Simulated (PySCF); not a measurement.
Gas-phase reaction: GeCl4 + 2 H → GeH2 + 4 Cl

Computed with PySCF (xtb for GFN2) and rigid-rotor harmonic-oscillator thermochemistry at 1 bar. † marks an energy on the PBE0/def2-TZVP geometry and frequencies; other levels use their own. CCSD(T) freezes the core. Open shells (unrestricted): H (multiplicity 2), Cl (multiplicity 2, electronic degeneracy 6); the rest are closed-shell singlets. GFN2 has no spin-polarisation term. Spin-orbit splitting is ignored; it lowers the true energy and changes the entropy of Cl. Ge: all electrons, no relativistic terms. GeH2: computed as isolated molecules; such fragments, hydroxides, amides, oligomers or adducts are transient or little studied in the gas. CCSD(T) isn't extrapolated to the basis-set limit; its ΔH°(298 K) is 714.2 kJ in def2-SVP and 784.8 kJ in def2-TZVPP. The harmonic model lacks anharmonicity and excited electronic states, which grow with temperature; levels with a mode under 35 cm⁻¹ are left out.

```csv
level,"ΔE electronic, kJ","ΔH°(298 K), kJ","ΔS°(298 K), J/K","ΔG°(600 K), kJ"
CCSD(T)/def2-SVP†,699,714,315,528
GFN2-xTB,679,691,300,514
M06-2X/def2-TZVP†,843,858,315,671
PBE/def2-SVP,836,850,311,666
LDA/def2-TZVP†,988,1003,315,816
ωB97M-V/def2-TZVP†,813,827,315,641
ωB97X-V/def2-TZVP†,815,829,315,643
```
ΔH° is lowest at GFN2-xTB and highest at LDA/def2-TZVP†. No reference value is set beside these.
